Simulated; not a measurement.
# What Sn2SeO (built on the sites of a database entry of SnSe) distorts into, part 3 of 3

Wanted: the energy along a soft mode of Sn2SeO (built on the sites of a database entry of SnSe) and the structure at the end.

DFT LDA, scalar-relativistic, plane waves, PAW.

So far. Step 5 (Energy along the mode, all amplitudes (two of the runs …): The lowest of the steps tried is the last one, at 0.6 Å, 73.1 meV/atom below the parent; the bottom of the well need not coincide with a step. Step 7 (The new phase in its own primitive cell): The largest force component left is 0.70 meV/Å and the pressure is 0.003 GPa, within the tolerances set. The cell now holds 22.48 Å³/atom.

The structure was built from a prototype and need not be the compound's stable phase.

## Step 8: Modes of the new phase, k-mesh 8×8×8, occupations fixed

A relaxed structure may still be a saddle point, so its zone-centre modes are computed. The response to a homogeneous field gives the Born charges and the dielectric tensor.

input.yaml reads:

```yaml
crystal:
  lattice:
    - [5.4415530068, -1.8514685918, 0.0007638693]
    - [5.4415530068, 1.8514685918, 0.0007638693]
    - [-0.5427133765, 0.0, 4.4623479902]
  atoms:
    - { symbol: Sn, position: [0.8917881021, 0.8917881021, 0.6335485161] }
    - { symbol: Sn, position: [0.1309032562, 0.1309032562, 0.255452701] }
    - { symbol: Se, position: [0.657696928, 0.657696928, 0.8348784478] }
    - { symbol: O, position: [0.3196117135, 0.3196117135, 0.4148518243] }
kpoints:
  mp_grid: { grid: [8, 8, 8] }
hamiltonian:
  xc: lda
scf:
  occupations: { method: fixed }
output:
  eigenvalues: true
phonons:
  method: dfpt
  dielectric: true
  rigid_motions: translations
```

The run is started by

```
dft run input.yaml --threads 8 --pin off --max-ram 14336MiB --backend cpu --events-out ev --progress --plain --runs-dir out
```

Numbers of over 12 decimals in the logs are rounded to 6 here.

Output:

```text
[...]
Crystal: 4 atoms, lattice volume = 89.917 Å³
Basis set: ecut = 420 eV, 1759 PW (Γ), exchange–correlation on 80×80×64 points (8 copies of the dense FFT grid, shifted against one another)
Bands: 30, of which v1, the nominal top of the filled ones, is band 25 counted from 1 (24 counted from 0)
Symmetry: 2 space group operations
k-points: 260 of 512 (irreducible under 1 space group operation, time reversal used)
[...]
SCF iter   1: F=—  HF=-17697.937766 eV  |F-HF|=—  |Δ(HF+E_count)|=         —  Δρ=1.20e-2  dr2=1.19e-1  ethr=1.77e-3  ⟨swp⟩=5.0  Hψ=30907  notcnv=0  defer=771
[...]
SCF iter  10: F=-17697.909648 eV  HF=-17697.909648 eV  |F-HF|=7.28e-12  |Δ(HF+E_count)|=  1.16e-10  Δρ=1.67e-7  dr2=3.23e-11  ethr=1.00e-12  ⟨swp⟩=12.8  Hψ=51016  notcnv=0
SCF 1 converged in 10 iterations: F = -17697.909648 eV  dr2 = 3.23e-11
[...]
NSCF: frozen V_eff on 30 k-points
DFPT response loops at Γ: preconditioner auto → Resta (q_TF=auto, 2.474 Å⁻¹)  ε∞=12.8 (no band partly filled); β = 1.00, the filter's whole step (`scf.mixing.beta` (0.50) is not read by the response loops at its default; to damp them type it under 1.00, their step now; it binds the ground state too); Broyden in place of MSR1
── the response to a field inside a basis, on 14×14×12 k-points: an SCF that follows is theirs, and a resumed run solves both again ──
Bands: 26, of which v1, the nominal top of the filled ones, is band 25 counted from 1 (24 counted from 0)
k-points: 630
[...]
Eigensolver: Dense (630 Hₖ)
SCF iter   1: F=—  HF=-17697.900072 eV  |F-HF|=—  |Δ(HF+E_count)|=         —  Δρ=3.23e-4  dr2=1.94e-5  ethr=1.00e-1
[...]
SCF iter   4: F=-17697.900066 eV  HF=-17697.900066 eV  |F-HF|=3.05e-9  |Δ(HF+E_count)|=   3.07e-7  Δρ=7.37e-6  dr2=3.76e-8  ethr=3.83e-9
SCF 1 converged in 4 iterations: F = -17697.900066 eV  dr2 = 3.76e-8
[...]
WARN: field response: ε∞ stands inside a basis, on 14×14×12 points; the force constants stand on the 8×8×8 k-mesh, whose period is 8.99 times the interband length at k = (0.2500, -0.2500, 0.0000), direct gap 0.844 eV, under 14: take them and everything formed from them as unconverged, and compare with a denser kpoints.mp_grid
SCF converged after 10 iterations
Free energy (F): -17697.909648 eV
[...]
Internal energy: -17697.909648 eV  (E = F + TS)
E sigma→0 (E₀):  -17697.909648 eV
Fermi energy:    8.832379 eV
[...]
--- Band table (eV; the first three rows and the last of 260) ---
  k-point 0: bands = [... 21 lower, 5.2087, 6.2130, 6.9197, 7.6157, 10.6802, 12.1531, 12.6789, 13.4585, ... 1 higher]
  k-point 1: bands = [... 21 lower, 5.3393, 6.3816, 6.9849, 7.6434, 10.4734, 11.8222, 13.1270, 13.2781, ... 1 higher]
  k-point 2: bands = [... 21 lower, 5.5381, 6.6033, 7.1566, 7.8599, 10.2027, 11.3897, 12.7757, 12.8934, ... 1 higher]
  k-point 259: bands = [... 21 lower, 5.8244, 6.7073, 7.3742, 8.8324, 10.7052, 10.9387, 12.1781, 12.2364, ... 1 higher]
[...]
k mesh reduced under 1 symmetry operation, with k and −k counted as one. Each operation leaves every solved perturbation unchanged. A smaller set is not considered because the run solves the response to a homogeneous field
  ASR residual: 9.307e-5 → 0.000e0 eV/Å²; symmetrization residual: 3.960e-6 eV/Å²
  ASR residual per site (eV/Å²): 9.31e-5 9.12e-5 5.57e-5 4.68e-5
[...]
ε∞ (high-frequency dielectric tensor):
       15.064813     0.000000    -3.516118
        0.000000    13.637684    -0.000000
       -3.516118    -0.000000    17.264061
  ε⁰ (static dielectric tensor: ions relaxed, cell fixed):
       33.706362     0.000000   -12.967466
        0.000000    27.157617    -0.000000
      -12.967466    -0.000000    37.823515
  ε⁰ − ε∞ (ionic part):
       18.641549     0.000000    -9.451348
        0.000000    13.519933    -0.000000
       -9.451348    -0.000000    20.559454
  softest optical mode at Γ: 69.39 cm⁻¹; the repairs (sum rule, projections) moved no ω² at Γ by more than (1.30 cm⁻¹)²
  Born effective charges Z* (e; rows j = field, columns β = displacement):
    site 0:
         5.32283    0.00000   -0.07264
         0.00000    3.44278   -0.00000
        -1.34189   -0.00000    1.46192
    site 1:
         2.01285    0.00000   -0.50165
        -0.00000    3.31254   -0.00000
         0.28281   -0.00000    5.37240
    site 2:
        -3.56026   -0.00000    1.58245
        -0.00000   -2.77287    0.00000
         1.90674    0.00000   -4.68386
    site 3:
        -3.77542    0.00000   -1.00815
         0.00000   -3.98245    0.00000
        -0.84766    0.00000   -2.15046
  Z* charge neutrality: 2.005e-3 e pre-enforcement
  solved inside a basis spanned on kpoints, on 14×14×12 k-points transformed towards the longest dipole: ε∞ is read to err by 7.4e-2, Z* by 4.1e-2 e (field_mesh: kpoints solves on kpoints); Z* is corrected for what the basis lacks
  optical modes at Γ without the LO–TO term, one row a degenerate level:
      ω (cm⁻¹)  modes    IR ((D/Å)²/amu)
         69.39      1             0.0550
         83.57      1             1.2757
        102.01      1             2.0839
        136.20      1            15.8694
        153.26      1             6.9704
        159.67      1             6.4857
        254.66      1             1.6862
        293.33      1            22.5273
        448.92      1            26.9632
  optical modes at Γ + LO–TO along q̂ = [1.0000, 0.0000, 0.0000]:
      ω (cm⁻¹)  modes    IR ((D/Å)²/amu)
         69.39      1             0.0550
         85.40      1             0.5110
        105.38      1             2.1955
        153.26      1             6.9704
        159.44      1             4.5181
        176.52      1            15.6357
        256.02      1             2.4514
        293.33      1            22.5273
        488.80      1            29.0525
  optical modes at Γ + LO–TO along q̂ = [0.0000, 1.0000, 0.0000]:
      ω (cm⁻¹)  modes    IR ((D/Å)²/amu)
         69.71      1             0.0121
[...]
254.66      1             1.6862
        360.95      1            27.2602
        448.92      1            26.9632
  optical modes at Γ + LO–TO along q̂ = [0.0000, 0.0000, 1.0000]:
      ω (cm⁻¹)  modes    IR ((D/Å)²/amu)
         69.39      1             0.0550
         85.53      1             0.4662
        104.07      1             2.2952
        147.13      1             5.2708
        153.26      1             6.9704
        201.03      1            14.6729
        260.32      1             4.8701
        293.33      1            22.5273
        457.67      1            26.7891
```

Run time: 8.1 min. Hardware: 8 threads of Arm Neoverse N1, shared host; peak memory 4.6 GiB; 60 min of CPU time.

Numbers from this step:

```
sum-rule residual before enforcement                    : 9.31e-5 eV/Å²
miss of the charge sum rule                             : 0.002005 e
estimated error of the dielectric tensor                : 0.07445
estimated error of the Born charges                     : 0.04059 e
point group                                             : m
highest optical mode at the zone centre (no LO-TO term) : 448.9 cm⁻¹
lowest optical zone-centre mode                         : 69.39 cm⁻¹
mean high-frequency dielectric constant                 : 15.32
largest Born charge (third of the trace)                : -3.672 e
mean static dielectric constant                         : 32.90
top of the zone-centre spectrum with the field          : 488.8 cm⁻¹
```

Patterns of degenerate modes are one choice out of their space. Modes at Γ, with each element's share of the kinetic energy:

| mode | frequency (cm⁻¹) | symmetry | Sn % | Se % | O % |
| --- | --- | --- | --- | --- | --- |
| 1 | 0.0 | acoustic | 71 | 24 | 5 |
| 2 | 0.0 | acoustic | 71 | 24 | 5 |
| 3 | 0.0 | acoustic | 71 | 24 | 5 |
| 4 | 69.4 | A'' | 90 | 9 | 1 |
| 5 | 83.6 | A' | 71 | 27 | 1 |
| 6 | 102.0 | A' | 48 | 46 | 6 |
| 7 | 136.2 | A' | 64 | 29 | 7 |
| 8 | 153.3 | A'' | 34 | 65 | 1 |
| 9 | 159.7 | A' | 51 | 48 | 1 |
| 10 | 254.7 | A' | 17 | 2 | 81 |
| 11 | 293.3 | A'' | 5 | 2 | 93 |
| 12 | 448.9 | A' | 7 | 0 | 93 |

Displacements in mode 4 (69.4 cm⁻¹), the largest set to 1:
```
Sn1  0.00  1.00  0.00
Sn2  0.00 -0.74  0.00
Se3  0.00 -0.47  0.00
O4   0.00  0.40  0.00
```

Displacements in mode 12 (448.9 cm⁻¹), the largest set to 1:
```
Sn1 -0.03  0.00 -0.04
Sn2 -0.10  0.00 -0.03
Se3 -0.02  0.00 -0.01
O4   1.00  0.00  0.54
```

Optical modes at the zone centre, without and with the macroscopic field of the longitudinal modes; each column is sorted by frequency, so a row need not hold one and the same mode. Modes with and without the field, by row:

| rank among optical modes | no field (cm⁻¹) | q along (1, 0, 0) (cm⁻¹) | q along (0, 1, 0) (cm⁻¹) | q along (0, 0, 1) (cm⁻¹) |
| --- | --- | --- | --- | --- |
| 1 | 69.4 | 69.4 | 69.7 | 69.4 |
| 2 | 83.6 | 85.4 | 83.6 | 85.5 |
| 3 | 102 | 105.4 | 102 | 104.1 |
| 4 | 136.2 | 153.3 | 136.2 | 147.1 |
| 5 | 153.3 | 159.4 | 159.7 | 153.3 |
| 6 | 159.7 | 176.5 | 174.9 | 201 |
| 7 | 254.7 | 256 | 254.7 | 260.3 |
| 8 | 293.3 | 293.3 | 360.9 | 293.3 |
| 9 | 448.9 | 488.8 | 448.9 | 457.7 |

Born charge (rows field, columns displacement) (e), principal values of the symmetric part by kind of site:

| atom | atoms with these values | low | middle | high | mean |
| --- | --- | --- | --- | --- | --- |
| Sn1 | 1 | 1.34 | 3.44 | 5.45 | 3.41 |
| Sn2 | 1 | 2.01 | 3.31 | 5.38 | 3.57 |
| Se3 | 1 | -5.95 | -2.77 | -2.29 | -3.67 |
| O4 | 1 | -4.20 | -3.98 | -1.73 | -3.30 |

In full for O4:

```
-3.78  0.00 -1.01
 0.00 -3.98  0.00
-0.85  0.00 -2.15
```

High-frequency dielectric tensor:

```
15.06  0.00 -3.52
 0.00 13.64  0.00
-3.52  0.00 17.26
```

Static dielectric tensor (ions relaxed, fixed cell):

```
 33.71   0.00 -12.97
  0.00  27.16   0.00
-12.97   0.00  37.82
```

Transverse modes. Infrared lines, with heights relative to the strongest:

| position (cm⁻¹) | label | relative intensity |
| --- | --- | --- |
| 69 | A'' | 0.2 |
| 84 | A' | 4.7 |
| 102 | A' | 7.7 |
| 136 | A' | 59 |
| 153 | A'' | 26 |
| 160 | A' | 24 |
| 255 | A' | 6.3 |
| 293 | A'' | 84 |
| 449 | A' | 100 |

Before it was imposed, the acoustic sum rule was missed by 9.3e-5 eV/Å² and the charge sum rule by 0.0020 e. Small misses are needed for a sound result but don't prove that mesh and cutoff are converged. The lowest optical mode is real, 69.4 cm⁻¹.

The log warns of the k mesh: “the force constants stand on the 8×8×8 k-mesh, whose period is 8.99 times the interband length at k = (0.2500, -0.2500, 0.0000), direct gap 0.844 eV, under 14: take them and everything formed from them as unconverged”.

## Step 9: Summary of results

| Property | Result |
| --- | --- |
| unstable mode of the parent | q = (0, 0, 0), 178i cm⁻¹ |
| depth at the lowest point sampled | 73.1 meV/atom |
| largest atomic shift at that point | 0.6 Å |
| space group reached (within 0.01 Å) | Cm |
| energy gained over the parent (first relaxation, on the mesh of the frozen mode) | 199 meV/atom |
| volume per atom, phase reached | 22.5 Å³ |
| gap on the k-mesh, phase reached | 0.365 eV |
| lowest optical zone-centre mode, phase reached | 69.4 cm⁻¹ |
| highest optical mode at the zone centre (no LO-TO term), phase reached | 449 cm⁻¹ |

Along this mode the structure falls into Cm, 199 meV/atom below the parent. At the parent's cell the well is 73.08 meV/atom deep on the steps tried, with its lowest point at a shift of 0.6 Å. That is the last step tried, so the steps alone don't bracket the bottom of the well. Relaxing atoms and cell changes the gain by +126.08 meV/atom against the lowest step (energies at zero smearing). Most of the total comes from this relaxation. The new phase has no imaginary mode at the zone centre of its cell; other wavevectors were not checked. Of the 2 patterns followed to their end from this parent, this one reaches the lowest energy. Each path keeps the symmetry of its pattern, so a lower phase may lie along a pattern not tried. With the field response the log warns that the k mesh is coarse for the force constants too, so the frequencies may not be converged. With no gap, or one that is small against the smearing, the frequencies hang on the k mesh and the smearing, most of all near Kohn anomalies. Spin-orbit coupling is left out, which can matter for the heavy elements here. The starting cell was built on a prototype and not taken from a measurement, so the phase need not exist.

[Logs are printed without paths, hosts, clocks, repeated set-up lines and the standing remarks that a program may print on its own settings, such as how far it seeks lower states.]

[Hosts, paths, dates, database ids (printed as entryN), source tags and the programs' standing remarks are cut or masked in the printed files.]
